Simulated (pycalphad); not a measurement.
CALPHAD calculation (pycalphad, COST 507 light-alloy database (1999)), 1 atm. The data set is of 1999 and partly superseded. Amounts are mole fractions of atoms. Kinetics are ignored, which matters at the lower temperatures.

### Question
Give the equilibrium state of Ti-12.88Al (at.%) at 575 K.

### Answer
hcp, fraction 0.708, with 8.8 Al at.%; ALM_D019, fraction 0.292, with 22.7 Al at.%.

Database names, with the compositions (at.%) that they take in these runs: ALM_D019: Ti 77-79 Al 21-23.
